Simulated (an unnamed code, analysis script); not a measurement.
**Collinear and non-collinear states of CaMn2As2**

Wanted: the lowest arrangement of moments that fits this cell of CaMn2As2.

Main program and level: unnamed code; PBEsol, PAW set soft_1 (files made for PBE).

This is a report of a sequence of runs, with most program output left out.

### 1. The starting structure

Symmetry: P-3m1, No. 164, trigonal system. Conventional cell: a = 4.000 Å, b = 4.000 Å, c = 6.996 Å, α = 90.00°, β = 90.00°, γ = 120.00°. Nearest to Ca lie 6 As at 2.99 Å. Nearest to Mn lie 4 As at 2.41 to 2.44 Å. Nearest to As lie 4 Mn at 2.41 to 2.44 Å and 3 Ca at 2.99 Å. Farther neighbours are not listed.

The cell comes from the Materials Project, a database of computed structures, and the real compound, where it exists, may take another one.

The cell of this run holds 10 atoms, 4 of them with a starting moment; values «a cell» refer to the cell of the run in question.

### 2. Two spin channels first

The work starts on two spin channels, which tell the size of the moments.

File input.yaml:

```yaml
crystal:
  lattice:
    - [4.0003377127, 0.0, 0.0]
    - [-2.0001688564, 3.4643940829, 0.0]
    - [0.0, 0.0, 13.99107]
  atoms:
    - { symbol: Ca, position: [0.0, 0.0, 0.0] }
    - { symbol: Ca, position: [0.0, 0.0, 0.5] }
    - { symbol: Mn, position: [0.33333333, 0.66666667, 0.3079345], spin: 3.5 }
    - { symbol: Mn, position: [0.33333333, 0.66666667, 0.8079345], spin: 3.5 }
    - { symbol: Mn, position: [0.66666667, 0.33333333, 0.1920655], spin: 3.5 }
    - { symbol: Mn, position: [0.66666667, 0.33333333, 0.6920655], spin: 3.5 }
    - { symbol: As, position: [0.66666667, 0.33333333, 0.3645495] }
    - { symbol: As, position: [0.66666667, 0.33333333, 0.8645495] }
    - { symbol: As, position: [0.33333333, 0.66666667, 0.1354505] }
    - { symbol: As, position: [0.33333333, 0.66666667, 0.6354505] }
magnetization:
  spin_polarized: true
kpoints:
  mp_grid: { grid: [8, 8, 2] }
hamiltonian:
  xc: pbesol
  pseudopotentials: { kind: paw, paw: { folder: soft_1 }, xc_functional: pbe }
scf:
  occupations: { method: fermi_dirac, width: 0.05 }
  max_iter: 120
  convergence: { dr2_threshold: 1.0e-08 }
  lower_state_search: "off"
output:
  write_density: true
  write_potential: true
  elf: true
  volumetric_format: npy
```

On the command line:

```sh
$ dft run input.yaml --threads 2 --pin off --max-ram 5632MiB --backend cpu --events-out ev --progress --plain --runs-dir out
```

Elapsed: 35 s, on 2 threads of Arm Neoverse V2, shared host; peak memory 0.8 GiB.

Spin moment in the atom's sphere by atom:

```csv
atom,spin moment in the atom's sphere (μB)
Ca1,-0.01
Ca2,-0.01
Mn3,2.47
Mn4,2.47
Mn5,2.47
Mn6,2.47
As7,-0.09
As8,-0.09
As9,-0.09
As10,-0.09
```

Tables count atoms from 1; parts of the log count from 0.

The run ends ferromagnetic, with a net moment of 10.2 μB a cell. Only this order was typed.

Spin density in the ac plane at fractional y = 0.333, with atoms of Mn and As within 0.2 Å of it.

Ten even steps from '_' (0.0 e/Å³) to '@' (3.8 e/Å³), each cell a mean:
```
____________________________
____________________________
____________________________
____________________________
____________________________
____________________________
________________--++--..____
______________..++@@##::____
__________________....______
____________________________
____________________________
____________________________
____________________________
____________________________
____________________________
____________________________
____________________________
____________________________
________________--++--..____
______________..++@@##::____
__________________....______
____________________________
____________________________
____________________________
```
Columns run along a (4.0 Å), rows up along c (14.0 Å). Atoms in or near the plane, at fractional coordinates: Mn at (0.67, 0.19), Mn at (0.67, 0.69), As at (0.67, 0.36), As at (0.67, 0.86).

Valence density in the ac plane at fractional y = 0.333, with atoms of Mn and As within 0.2 Å of it. It is the smooth field of the valence electrons, not physical close to the nuclei.

Values in e/Å³, 24 rows by 14 columns, each cell a mean:
```
 0  0  0  0  0  0  0  0  0  0  0  0  0  0
 0  0  0  0  0  0  0  0  1  1  1  0  0  0
 0  0  0  0  0  0  1  1  9 19 12  3  1  0
 0  0  0  0  0  0  1  2 12 24 15  4  1  0
 0  0  0  0  0  0  0  1  1  1  1  1  0  0
 0  0  0  0  0  0  0  0  1  1  1  0  0  0
 0  0  0  0  0  0  0  2  7 11  8  3  1  0
 0  0  0  0  0  0  1  3 12 21 15  5  1  0
 0  0  0  0  0  0  0  1  2  2  2  1  0  0
 0  0  0  0  0  0  0  0  0  0  0  0  0  0
 0  0  0  0  0  0  0  0  0  0  0  0  0  0
 0  0  0  0  0  0  0  0  0  0  0  0  0  0
 0  0  0  0  0  0  0  0  0  0  0  0  0  0
 0  0  0  0  0  0  0  0  1  1  1  0  0  0
 0  0  0  0  0  0  1  1  9 19 12  3  1  0
 0  0  0  0  0  0  1  2 12 24 15  4  1  0
 0  0  0  0  0  0  0  1  1  1  1  1  0  0
 0  0  0  0  0  0  0  0  1  1  1  0  0  0
 0  0  0  0  0  0  0  2  7 11  8  3  1  0
 0  0  0  0  0  0  1  3 12 21 15  5  1  0
 0  0  0  0  0  0  0  1  2  2  2  1  0  0
 0  0  0  0  0  0  0  0  0  0  0  0  0  0
 0  0  0  0  0  0  0  0  0  0  0  0  0  0
 0  0  0  0  0  0  0  0  0  0  0  0  0  0
```
Columns run along a (4.0 Å), rows up along c (14.0 Å). Atoms in or near the plane, at fractional coordinates: Mn at (0.67, 0.19), Mn at (0.67, 0.69), As at (0.67, 0.36), As at (0.67, 0.86).

ELF in the ac plane at fractional y = 0.333, with atoms of Mn and As within 0.2 Å of it. It is the smooth field of the valence electrons, not physical close to the nuclei.

Ten even steps from '0' (0.04) to '9' (0.73), each cell a mean:
```
00000025777631
31013689999997
74236897323699
53224786212588
31012578777876
32112343333344
34443223676422
56665324899622
78887632333224
77777653111246
22112222222222
00000001121100
00000025777631
31013689999997
74236897323699
53224786212588
31012578777876
32112343333344
34443223676422
56665324899622
78887632333224
77777653111246
22112222222222
00000001121100
```
Columns run along a (4.0 Å), rows up along c (14.0 Å). Atoms in or near the plane, at fractional coordinates: Mn at (0.67, 0.19), Mn at (0.67, 0.69), As at (0.67, 0.36), As at (0.67, 0.86).

### 3. Mesh refined

Levels at the Fermi energy are partly filled, so moments and energy differences can hang on the k-mesh, and the state is solved again on a denser one.

input.yaml, the sections that differ from step 2:

```yaml
crystal:
  lattice:
    - [4.0003377127, 0.0, 0.0]
    - [-2.0001688564, 3.4643940829, 0.0]
    - [0.0, 0.0, 13.99107]
  atoms:
    - { symbol: Ca, position: [0.0, 0.0, 0.0] }
    - { symbol: Ca, position: [0.0, 0.0, 0.5] }
    - { symbol: Mn, position: [0.33333333, 0.66666667, 0.3079345], spin: 2.47 }
    - { symbol: Mn, position: [0.33333333, 0.66666667, 0.8079345], spin: 2.47 }
    - { symbol: Mn, position: [0.66666667, 0.33333333, 0.1920655], spin: 2.47 }
    - { symbol: Mn, position: [0.66666667, 0.33333333, 0.6920655], spin: 2.47 }
    - { symbol: As, position: [0.66666667, 0.33333333, 0.3645495] }
    - { symbol: As, position: [0.66666667, 0.33333333, 0.8645495] }
    - { symbol: As, position: [0.33333333, 0.66666667, 0.1354505] }
    - { symbol: As, position: [0.33333333, 0.66666667, 0.6354505] }
kpoints:
  mp_grid: { grid: [11, 11, 3] }
basis:
  ecutwfc: 420.0
checkpoint:
  read: start
  write: ck
  compress: false
  write_wavefunctions: false
  write_every: 100000
# magnetization, hamiltonian, scf: as in step 2
# output: removed
```

On the command line:

```sh
$ dft run input.yaml --threads 4 --pin off --max-ram 11264MiB --backend cpu --events-out ev --progress --plain --runs-dir out
```

Run time: 18 s. Hardware: 4 threads; peak memory 1.3 GiB.

Spin moment in the atom's sphere by atom:

```csv
atom,spin moment in the atom's sphere (μB)
Ca1,0.00
Ca2,0.00
Mn3,2.48
Mn4,2.48
Mn5,2.48
Mn6,2.48
As7,-0.09
As8,-0.09
As9,-0.09
As10,-0.09
```

The run ends ferromagnetic, with a net moment of 10.3 μB a cell, against 10.2 μB on the first mesh.

Signs and angles in the names of the patterns follow the order of the magnetic atoms in the input, which need not be their order in space.

In the spinor runs that follow the search for lower states is off.

### 4. Start: ferro

The parallel pattern comes first.

input.yaml, the sections that differ from step 3:

```yaml
crystal:
  lattice:
    - [4.0003377127, 0.0, 0.0]
    - [-2.0001688564, 3.4643940829, 0.0]
    - [0.0, 0.0, 13.99107]
  atoms:
    - { symbol: Ca, position: [0.0, 0.0, 0.0] }
    - { symbol: Ca, position: [0.0, 0.0, 0.5] }
    - { symbol: Mn, position: [0.33333333, 0.66666667, 0.3079345], spin: 2.48, spin_axis: [0.0, 0.0, 1.0] }
    - { symbol: Mn, position: [0.33333333, 0.66666667, 0.8079345], spin: 2.48, spin_axis: [0.0, 0.0, 1.0] }
    - { symbol: Mn, position: [0.66666667, 0.33333333, 0.1920655], spin: 2.48, spin_axis: [0.0, 0.0, 1.0] }
    - { symbol: Mn, position: [0.66666667, 0.33333333, 0.6920655], spin: 2.48, spin_axis: [0.0, 0.0, 1.0] }
    - { symbol: As, position: [0.66666667, 0.33333333, 0.3645495] }
    - { symbol: As, position: [0.66666667, 0.33333333, 0.8645495] }
    - { symbol: As, position: [0.33333333, 0.66666667, 0.1354505] }
    - { symbol: As, position: [0.33333333, 0.66666667, 0.6354505] }
magnetization:
  noncollinear: true
# kpoints, hamiltonian, scf, basis: as in step 3
# checkpoint: removed
```

On the command line:

```sh
$ dft run input.yaml --threads 2 --pin off --max-ram 5632MiB --backend cpu --events-out ev --progress --plain --runs-dir out
```

Run time: 5.1 min. Hardware: 2 threads; peak memory 2.4 GiB.

It ends ferromagnetic; the largest site carries 2.48 μB.

Spin moment in the atom's sphere by atom:

```csv
atom,x (μB),y (μB),z (μB),size
Ca1,0.00,0.00,0.00,0.00
Ca2,0.00,0.00,0.00,0.00
Mn3,0.00,0.00,2.48,2.48
Mn4,0.00,0.00,2.48,2.48
Mn5,0.00,0.00,2.48,2.48
Mn6,0.00,0.00,2.48,2.48
As7,0.00,0.00,-0.09,0.09
As8,0.00,0.00,-0.09,0.09
As9,0.00,0.00,-0.09,0.09
As10,0.00,0.00,-0.09,0.09
```

### 5. Start: 90 degrees in a plane

A symmetric pattern; a run keeps it where it is stationary.

input.yaml, the sections that differ from step 4:

```yaml
crystal:
  lattice:
    - [4.0003377127, 0.0, 0.0]
    - [-2.0001688564, 3.4643940829, 0.0]
    - [0.0, 0.0, 13.99107]
  atoms:
    - { symbol: Ca, position: [0.0, 0.0, 0.0] }
    - { symbol: Ca, position: [0.0, 0.0, 0.5] }
    - { symbol: Mn, position: [0.33333333, 0.66666667, 0.3079345], spin: 2.48, spin_axis: [1.0, 0.0, 0.0] }
    - { symbol: Mn, position: [0.33333333, 0.66666667, 0.8079345], spin: 2.48, spin_axis: [0.0, 1.0, 0.0] }
    - { symbol: Mn, position: [0.66666667, 0.33333333, 0.1920655], spin: 2.48, spin_axis: [-1.0, 0.0, 0.0] }
    - { symbol: Mn, position: [0.66666667, 0.33333333, 0.6920655], spin: 2.48, spin_axis: [0.0, -1.0, 0.0] }
    - { symbol: As, position: [0.66666667, 0.33333333, 0.3645495] }
    - { symbol: As, position: [0.66666667, 0.33333333, 0.8645495] }
    - { symbol: As, position: [0.33333333, 0.66666667, 0.1354505] }
    - { symbol: As, position: [0.33333333, 0.66666667, 0.6354505] }
output:
  write_density: true
  write_potential: true
  elf: true
  volumetric_format: npy
# kpoints, hamiltonian, scf, basis, magnetization: as in step 4
```

Wall time 15 min (2 threads); peak memory 2.4 GiB.

It ends antiferromagnetic; the largest site carries 3.13 μB.

Spin moment in the atom's sphere by atom:

| atom | x (μB) | y (μB) | z (μB) | size |
| --- | --- | --- | --- | --- |
| Ca1 | 0.00 | 0.00 | 0.00 | 0.00 |
| Ca2 | 0.00 | 0.00 | 0.00 | 0.00 |
| Mn3 | 2.21 | 2.21 | 0.00 | 3.13 |
| Mn4 | 2.21 | 2.21 | 0.00 | 3.13 |
| Mn5 | -2.21 | -2.21 | 0.00 | 3.13 |
| Mn6 | -2.21 | -2.21 | 0.00 | 3.13 |
| As7 | -0.01 | -0.01 | 0.00 | 0.01 |
| As8 | -0.01 | -0.01 | 0.00 | 0.01 |
| As9 | 0.01 | 0.01 | 0.00 | 0.01 |
| As10 | 0.01 | 0.01 | 0.00 | 0.01 |

### 6. Start: random 2

Random directions favour no pattern, so the moments can find one that was not thought of.

input.yaml, the sections that differ from step 5:

```yaml
crystal:
  lattice:
    - [4.0003377127, 0.0, 0.0]
    - [-2.0001688564, 3.4643940829, 0.0]
    - [0.0, 0.0, 13.99107]
  atoms:
    - { symbol: Ca, position: [0.0, 0.0, 0.0] }
    - { symbol: Ca, position: [0.0, 0.0, 0.5] }
    - { symbol: Mn, position: [0.33333333, 0.66666667, 0.3079345], spin: 2.48, spin_axis: [0.622863, 0.039289, 0.781344] }
    - { symbol: Mn, position: [0.33333333, 0.66666667, 0.8079345], spin: 2.48, spin_axis: [0.902143, -0.239757, 0.358684] }
    - { symbol: Mn, position: [0.66666667, 0.33333333, 0.1920655], spin: 2.48, spin_axis: [0.867126, 0.462398, -0.185151] }
    - { symbol: Mn, position: [0.66666667, 0.33333333, 0.6920655], spin: 2.48, spin_axis: [0.562169, -0.229487, 0.794545] }
    - { symbol: As, position: [0.66666667, 0.33333333, 0.3645495] }
    - { symbol: As, position: [0.66666667, 0.33333333, 0.8645495] }
    - { symbol: As, position: [0.33333333, 0.66666667, 0.1354505] }
    - { symbol: As, position: [0.33333333, 0.66666667, 0.6354505] }
# kpoints, hamiltonian, scf, basis, magnetization: as in step 5
# output: removed
```

Wall time 43 min (2 threads); peak memory 3.6 GiB.

The run was cut off at the time left to it in the session, and no result is taken from it.

### 7. Start: collinear ++--

input.yaml, the sections that differ from step 6:

```yaml
crystal:
  lattice:
    - [4.0003377127, 0.0, 0.0]
    - [-2.0001688564, 3.4643940829, 0.0]
    - [0.0, 0.0, 13.99107]
  atoms:
    - { symbol: Ca, position: [0.0, 0.0, 0.0] }
    - { symbol: Ca, position: [0.0, 0.0, 0.5] }
    - { symbol: Mn, position: [0.33333333, 0.66666667, 0.3079345], spin: 2.48, spin_axis: [0.0, 0.0, 1.0] }
    - { symbol: Mn, position: [0.33333333, 0.66666667, 0.8079345], spin: 2.48, spin_axis: [0.0, 0.0, 1.0] }
    - { symbol: Mn, position: [0.66666667, 0.33333333, 0.1920655], spin: 2.48, spin_axis: [0.0, 0.0, -1.0] }
    - { symbol: Mn, position: [0.66666667, 0.33333333, 0.6920655], spin: 2.48, spin_axis: [0.0, 0.0, -1.0] }
    - { symbol: As, position: [0.66666667, 0.33333333, 0.3645495] }
    - { symbol: As, position: [0.66666667, 0.33333333, 0.8645495] }
    - { symbol: As, position: [0.33333333, 0.66666667, 0.1354505] }
    - { symbol: As, position: [0.33333333, 0.66666667, 0.6354505] }
# kpoints, hamiltonian, scf, basis, magnetization: as in step 6
```

Wall time 4.8 min (2 threads); peak memory 2.4 GiB; 9.5 min of CPU time.

It ends antiferromagnetic; the largest site carries 3.13 μB.

Spin moment in the atom's sphere by atom:

| atom | x (μB) | y (μB) | z (μB) | size |
| --- | --- | --- | --- | --- |
| Ca1 | 0.00 | 0.00 | 0.00 | 0.00 |
| Ca2 | 0.00 | 0.00 | 0.00 | 0.00 |
| Mn3 | 0.00 | 0.00 | 3.13 | 3.13 |
| Mn4 | 0.00 | 0.00 | 3.13 | 3.13 |
| Mn5 | 0.00 | 0.00 | -3.13 | 3.13 |
| Mn6 | 0.00 | 0.00 | -3.13 | 3.13 |
| As7 | 0.00 | 0.00 | -0.01 | 0.01 |
| As8 | 0.00 | 0.00 | -0.01 | 0.01 |
| As9 | 0.00 | 0.00 | 0.01 | 0.01 |
| As10 | 0.00 | 0.00 | 0.01 | 0.01 |

### 8. Start: tetrahedral

input.yaml, the sections that differ from step 7:

```yaml
crystal:
  lattice:
    - [4.0003377127, 0.0, 0.0]
    - [-2.0001688564, 3.4643940829, 0.0]
    - [0.0, 0.0, 13.99107]
  atoms:
    - { symbol: Ca, position: [0.0, 0.0, 0.0] }
    - { symbol: Ca, position: [0.0, 0.0, 0.5] }
    - { symbol: Mn, position: [0.33333333, 0.66666667, 0.3079345], spin: 2.48, spin_axis: [0.57735, 0.57735, 0.57735] }
    - { symbol: Mn, position: [0.33333333, 0.66666667, 0.8079345], spin: 2.48, spin_axis: [0.57735, -0.57735, -0.57735] }
    - { symbol: Mn, position: [0.66666667, 0.33333333, 0.1920655], spin: 2.48, spin_axis: [-0.57735, 0.57735, -0.57735] }
    - { symbol: Mn, position: [0.66666667, 0.33333333, 0.6920655], spin: 2.48, spin_axis: [-0.57735, -0.57735, 0.57735] }
    - { symbol: As, position: [0.66666667, 0.33333333, 0.3645495] }
    - { symbol: As, position: [0.66666667, 0.33333333, 0.8645495] }
    - { symbol: As, position: [0.33333333, 0.66666667, 0.1354505] }
    - { symbol: As, position: [0.33333333, 0.66666667, 0.6354505] }
# kpoints, hamiltonian, scf, basis, magnetization: as in step 7
```

Wall time 15 min (2 threads); peak memory 2.4 GiB; 30 min of CPU time.

It ends antiferromagnetic; the largest site carries 3.13 μB.

### 9. Start: collinear +-+-

input.yaml, the sections that differ from step 8:

```yaml
crystal:
  lattice:
    - [4.0003377127, 0.0, 0.0]
    - [-2.0001688564, 3.4643940829, 0.0]
    - [0.0, 0.0, 13.99107]
  atoms:
    - { symbol: Ca, position: [0.0, 0.0, 0.0] }
    - { symbol: Ca, position: [0.0, 0.0, 0.5] }
    - { symbol: Mn, position: [0.33333333, 0.66666667, 0.3079345], spin: 2.48, spin_axis: [0.0, 0.0, 1.0] }
    - { symbol: Mn, position: [0.33333333, 0.66666667, 0.8079345], spin: 2.48, spin_axis: [0.0, 0.0, -1.0] }
    - { symbol: Mn, position: [0.66666667, 0.33333333, 0.1920655], spin: 2.48, spin_axis: [0.0, 0.0, 1.0] }
    - { symbol: Mn, position: [0.66666667, 0.33333333, 0.6920655], spin: 2.48, spin_axis: [0.0, 0.0, -1.0] }
    - { symbol: As, position: [0.66666667, 0.33333333, 0.3645495] }
    - { symbol: As, position: [0.66666667, 0.33333333, 0.8645495] }
    - { symbol: As, position: [0.33333333, 0.66666667, 0.1354505] }
    - { symbol: As, position: [0.33333333, 0.66666667, 0.6354505] }
# kpoints, hamiltonian, scf, basis, magnetization: as in step 8
```

Elapsed: 4.4 min, on 2 threads; peak memory 2.4 GiB; 8.8 min of CPU time.

It ends antiferromagnetic; the largest site carries 2.55 μB.

For the largest spin moment in the atom's sphere, step 5 gave 3.13 μB; this run, with other starting moments and pattern collinear +-+-, gives 2.55 μB (-19 %).

### 10. Another try

A test of how the program answers to a changed input.

input.yaml: that of step 9 with these lines changed.

```diff
@@ -23,3 +23,3 @@
   occupations: { method: fermi_dirac, width: 0.05 }
-  max_iter: 120
+  max_iter: 50
   convergence: { dr2_threshold: 1.0e-08 }
@@ -30 +30,2 @@
   noncollinear: true
+  spin_locking: { lambda: 2.0 }
```

On the command line:

```sh
$ dft run input.yaml --threads 4 --pin off --max-ram 11264MiB --backend cpu --events-out ev --progress --plain --runs-dir out
```

It took 0.02 s on 4 threads; peak memory 0.032 GiB.

The run ended with an error.

The program's message: “Error: inconsistent input (magnetization.spin_locking): present but nothing to lock — set lock_magnetization (soft|hard), lock_spins: true, or lock_directions: true”

The change that led to it: magnetization = {"spin_locking": {"lambda": 2.0}}.

### 11. Ranking

The last two columns average e·e over the pairs of the two nearest shells of magnetic atoms: 1 is parallel, −1 opposed.

The states reached:

```csv
start,final state,energy (meV/magnetic atom),net moment (μB/cell),mean moment (μB),least moment (μB),typed angles to the first (deg),final angles to the first (deg),triple product of the first three,"mean cosine, nearest magnetic neighbours",second shell
ferro,ferromagnetic,190.1,10.32,2.482,2.482,0 0 0,0 0 0,0,1,1
90 degrees in a plane,antiferromagnetic,0,0,3.13,3.13,90 180 90,0 180 180,0,-1,1
collinear ++--,antiferromagnetic,0,0,3.13,3.13,0 180 180,0 180 180,0,-1,1
tetrahedral,antiferromagnetic,0,0,3.13,3.13,109 109 109,0 180 180,0,-1,1
collinear +-+-,antiferromagnetic,156.4,0,2.546,2.546,180 0 180,180 0 180,0,1,1
```

### 12. Summary of results

```yaml
lowest_state_found: antiferromagnetic
mean_cosine_between_nearest_magnetic_neighbours_there: -1.0
net_moment_of_the_lowest_state: 0 μB a cell
mean_moment_in_the_lowest_state: 3.13 μB
```

What this shows: The lowest state found is antiferromagnetic, reached from the start «90 degrees in a plane», 156 meV a magnetic atom under the next one (antiferromagnetic). 3 of the 5 converged starts end within 0.1 meV of the lowest. 2 starts left the typed angles, so their energies belong to the state reached. No result came from «random 2». Without spin–orbit coupling only the angles between moments count. Only the listed patterns were tried. The 6 spinor runs took 87 min of wall time, added up. Energies are free energies at a smearing of 0.05 eV, and with partly filled levels differences shift, at times strongly, as the smearing goes to zero. In doubt: the program's search for lower states was switched off, so a lower magnetic state than those reached may exist.

[Logs and program files are shortened in this print: banners, set-up blocks, solver, clock and traceback lines can be left out without a mark of their own.]

[Logs are printed without paths, hosts, clocks, repeated set-up lines and the standing remarks that a program may print on its own settings, such as how far it seeks lower states.]

[Hosts, paths, dates, database ids (printed as entryN), source tags and the programs' standing remarks are cut or masked in the printed files.]
